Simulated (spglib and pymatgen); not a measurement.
**K₂EuGeSe₅ structure problem**

```cif
data_Eu4Ge4K8Se20
_chemical_formula_sum 'K8 Eu4 Ge4 Se20'
_space_group_name_H-M_alt 'P21/c'
_space_group_IT_number 14
_space_group_name_Hall '-P 2ybc'
_cell_length_a 11.91041
_cell_length_b 10.06573
_cell_length_c 9.01219
_cell_angle_alpha 90.000
_cell_angle_beta 91.232
_cell_angle_gamma 90.000
loop_
_atom_site_label
_atom_site_type_symbol
_atom_site_symmetry_multiplicity
_atom_site_Wyckoff_symbol
_atom_site_fract_x
_atom_site_fract_y
_atom_site_fract_z
_atom_site_occupancy
K1 K 4 e 0.05680 0.30010 0.03930 1
K2 K 4 e 0.80010 0.05580 0.12570 1
Eu1 Eu 4 e 0.48270 0.27220 0.10600 1
Ge1 Ge 4 e 0.25290 0.02120 0.29230 1
Se1 Se 4 e 0.58610 0.06620 0.33730 1
Se2 Se 4 e 0.29140 0.24570 0.35880 1
Se3 Se 4 e 0.59090 0.46470 0.36250 1
Se4 Se 4 e 0.24840 0.63270 0.00070 1
Se5 Se 4 e 0.06970 0.98700 0.19350 1
```

List the strongest reflections for Cu Kα radiation (λ = 1.54184 Å).

Simulated powder pattern, Cu Kα, λ = 1.54184 Å (kinematic, ideal powder, no thermal factors, no anomalous dispersion; the 30 strongest lines at most, above 1 %, up to 2θ = 90°):

| 2θ (°) | d (Å) | I/Imax (%) | hkl |
|---|---|---|---|
| 7.42 | 11.908 | 100 | (100) |
| 15.05 | 5.889 | 15 | (-1 1 1) |
| 19.15 | 4.636 | 8.7 | (120) |
| 19.77 | 4.490 | 5.6 | (-2 1 1) |
| 23.02 | 3.863 | 7.7 | (112) |
| 26.09 | 3.415 | 13 | (-2 1 2) |
| 26.55 | 3.357 | 17 | (022) |
| 26.59 | 3.353 | 15 | (212) |
| 27.62 | 3.229 | 17 | (130) |
| 28.38 | 3.144 | 12 | (031) |
| 29.68 | 3.010 | 15 | (-3 0 2) |
| 30.02 | 2.977 | 7.6 | (400) |
| 30.33 | 2.947 | 24 | (302) |
| 30.36 | 2.944 | 6.3 | (-2 2 2) |
| 31.01 | 2.884 | 29 | (-3 1 2) |
| 31.84 | 2.811 | 7.1 | (-1 1 3) |
| 33.11 | 2.705 | 9.3 | (411) |
| 33.30 | 2.691 | 6.3 | (032) |
| 34.06 | 2.632 | 11 | (-1 3 2) |
| 35.02 | 2.562 | 8.8 | (420)+(330) |
| 35.68 | 2.516 | 9.1 | (040) |
| 36.46 | 2.464 | 9.0 | (-2 3 2) |
| 36.83 | 2.440 | 16 | (232) |
| 40.60 | 2.222 | 5.7 | (-1 0 4) |
| 40.75 | 2.214 | 5.7 | (332) |
| 41.97 | 2.153 | 9.7 | (520) |
| 47.51 | 1.914 | 5.7 | (342) |
| 49.36 | 1.846 | 7.7 | (620) |
| 49.53 | 1.840 | 5.4 | (-3 2 4) |
| 58.75 | 1.572 | 6.3 | (-5 2 4)+(-3 2 5) |

Structure: Materials Project mp-628810, relaxed with DFT. (spglib and pymatgen; tolerance 0.01 Å.)
